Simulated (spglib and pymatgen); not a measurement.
```cif
data_Ba12Cr4O20
_chemical_formula_sum 'Ba12 Cr4 O20'
_space_group_name_H-M_alt 'I4/mcm'
_space_group_IT_number 140
_space_group_name_Hall '-I 4 2c'
_cell_length_a 7.33348
_cell_length_b 7.33348
_cell_length_c 11.74730
_cell_angle_alpha 90.000
_cell_angle_beta 90.000
_cell_angle_gamma 90.000
loop_
_atom_site_label
_atom_site_type_symbol
_atom_site_symmetry_multiplicity
_atom_site_Wyckoff_symbol
_atom_site_fract_x
_atom_site_fract_y
_atom_site_fract_z
_atom_site_occupancy
Ba1 Ba 4 a 0.00000 0.00000 0.25000 1
Ba2 Ba 8 h 0.17896 0.32104 0.00000 1
Cr1 Cr 4 b 0.00000 0.50000 0.25000 1
O1 O 4 c 0.00000 0.00000 0.00000 1
O2 O 16 l 0.36474 0.13526 0.15786 1
```

Problem. Do the factor-group analysis of the Γ-point phonons.

Solution. Point group 4/mmm, 18 atoms in the primitive cell, 54 modes. Γ = 3A1g + 3A2g + 2B1g + 4B2g + 6Eg + 2A1u + 6A2u + 3B1u + B2u + 9Eu. Acoustic: A2u + Eu. IR active: 5A2u + 8Eu. Raman active: 3A1g + 2B1g + 4B2g + 6Eg. Silent: 3A2g + 2A1u + 3B1u + B2u. (Labels as in phonopy's character tables, standard setting.)

Coordinates from mp-19197 of the Materials Project (computed, not measured). By spglib and pymatgen, symprec 0.01 Å.
